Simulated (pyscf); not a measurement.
Structures and frequencies: ωB97X-D3(BJ)/def2-SVP in PySCF.

Problem. Estimate the classical barrier height and the reaction energy of H₃Si–SiH₂–GeH₃ + HF + H₂O -> F–SiH(SiH₃)–GeH₃ + H₂ + H₂O at PBE0-D3(BJ)/def2-TZVP. The step runs on the singlet surface, breaks H–Si, F–H, H–O and forms F–Si, H–H, H–O; take the separated reactants as zero.

Solution. ΔE‡ = 70.8 kJ/mol, ΔE = -85.3 kJ/mol. ωB97M-D3(BJ)/def2-TZVP gives 81.8 kJ/mol and -93.7 kJ/mol. Zero-point energy shifts the barrier by +11.9 kJ/mol. It is a multi-bond step, with an imaginary mode of 917i cm⁻¹. On the reactant side the descent ends in a bound adduct, 60.5 kJ/mol under the separated species and 146.5 kJ/mol under the saddle at ωB97X-D3(BJ)/def2-TZVP. On the product side the descent ends in a complex (not fully relaxed), 25.0 kJ/mol under the separated species and 205.4 kJ/mol under the saddle at ωB97X-D3(BJ)/def2-TZVP. This is the saddle that the search found; another between the same sides may lie lower. Elements up to Kr have no core potential and no relativistic terms here.
